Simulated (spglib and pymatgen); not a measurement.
Tb3ReO7: orthorhombic, a = 10.6147 Å, b = 7.4436 Å, c = 7.4654 Å, α = 90.00°, β = 90.00°, γ = 90.00°.

Question: Give the spacings of the planes (221) and (121) and the angle between them.

Answer: d(221) = 2.821 Å, d(121) = 3.178 Å, angle between normals 14.7°; both lie in the zone [0 -1 2].

Question: Compute d for (-1 -1 3) and (-1 2 3) and their interplanar angle.

Answer: d(-1 -1 3) = 2.304 Å, d(-1 2 3) = 2.030 Å, angle between normals 51.1°; both lie in the zone [-3 0 -1].

Question: Compute d for (2 2 -1) and (-1 2 0) and their interplanar angle.

Answer: d(2 2 -1) = 2.821 Å, d(-1 2 0) = 3.512 Å, angle between normals 57.4°; both lie in the zone [216].

Coordinates from mp-31102 of the Materials Project (computed, not measured). Analysis: spglib and pymatgen, 0.01 Å.
